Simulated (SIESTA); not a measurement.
SIESTA 5.4.2, DFT, PBE, numerical atomic orbitals DZP, PseudoDojo PBE standard norm-conserving (rewritten from UPF to PSML): K3MnCrO8 (from the phase in space group 160, mp-757140) (O8K3CrMn), 13 atoms, spin-polarised from a ferromagnetic start (4 μB on Cr, 5 μB on Mn), ending non-magnetic. Basis and mesh were picked for this test and aren't claimed converged.

```json
{
 "cell": "7.95, 7.95, 7.95 Å; 43.4, 43.4, 43.4°",
 "task": "scf",
 "k mesh": "4×4×4",
 "PAO.BasisSize": "DZP",
 "PAO.EnergyShift": "0.01 Ry",
 "MeshCutoff": "300 Ry",
 "ElectronicTemperature": "300 K",
 "MaxSCFIterations": "200",
 "SCF.DM.Tolerance": "0.0001",
 "spin": "polarized",
 "Diag.ParallelOverK": "true",
 "SolutionMethod": "diagon (default)",
 "Diag.Algorithm": "Divide-and-Conquer (default)",
 "SCF.Mix": "Hamiltonian (default)",
 "SCF.H.Tolerance": "0.001 eV (default)",
 "k-points (for each spin)": "44",
 "basis_orbitals": "169",
 "electrons": "104",
 "real_space_mesh": "80×80×80"
}
```

Settings of this run: SCF.Mixer.Method = Pulay, SCF.Mixer.Weight = 0.25, SCF.Mixer.History = 2, SCF.Mixer.Variant = stable, SCF.Mix.Spin = all; 2 ranks.

| iteration | FreeEng (eV) | dDmax | dHmax (eV) |
|---|---|---|---|
| 1 | -11279.811526 | 0.843330 | 62.817436 |
| 2 | -11297.864467 | 0.364513 | 73.059219 |
| 3 | -11429.591481 | 0.296213 | 18.621150 |
| 4 | -11435.515882 | 0.050766 | 6.851698 |
| 5 | -11436.342701 | 0.048122 | 5.016121 |
| 6 | -11435.765296 | 0.042129 | 6.405993 |
| 7 | -11436.928455 | 0.021845 | 2.453531 |
| 8 | -11437.054667 | 0.009088 | 0.788193 |
| 9 | -11437.102039 | 0.011910 | 0.600507 |
| 10 | -11437.123575 | 0.006119 | 0.651693 |
| 11 | -11437.145825 | 0.004860 | 0.618529 |
| 12 | -11437.160400 | 0.002782 | 0.305950 |
| 13 | -11437.176576 | 0.003098 | 0.293323 |
| 14 | -11437.184555 | 0.001936 | 0.221346 |
| … | … | … | … |
| 34 | -11437.231187 | 0.000360 | 0.033249 |
| 35 | -11437.231302 | 0.000283 | 0.028120 |
| 36 | -11437.231413 | 0.000269 | 0.021551 |
| 37 | -11437.231527 | 0.000313 | 0.024388 |
| 38 | -11437.231581 | 0.000196 | 0.021718 |
| 39 | -11437.231640 | 0.000202 | 0.016957 |
| 40 | -11437.231695 | 0.000200 | 0.015673 |
| 41 | -11437.231739 | 0.000196 | 0.016890 |
| … | … | … | … |
| 60 | -11437.231907 | 0.000024 | 0.001943 |
| 61 | -11437.231908 | 0.000026 | 0.001941 |
| 62 | -11437.231908 | 0.000022 | 0.001981 |
| 63 | -11437.231909 | 0.000016 | 0.001556 |
| 64 | -11437.231909 | 0.000017 | 0.001314 |
| 65 | -11437.231909 | 0.000018 | 0.001415 |
| 66 | -11437.231910 | 0.000012 | 0.001264 |
| 67 | -11437.231910 | 0.000012 | 0.000959 |

It converged after 67 SCF iterations.

Problem. Which change of one setting makes this cycle converge in far fewer steps?

Solution. This is not unique; one that fits is SCF.Mixer.History = 6 (27 SCF iterations), all else kept. The first change moves the result by: energy equal as printed, forces (largest component) 0.16 meV/Å, pressure under 0.001 GPa, site moments 0.0014 μB. Counts are of single runs.
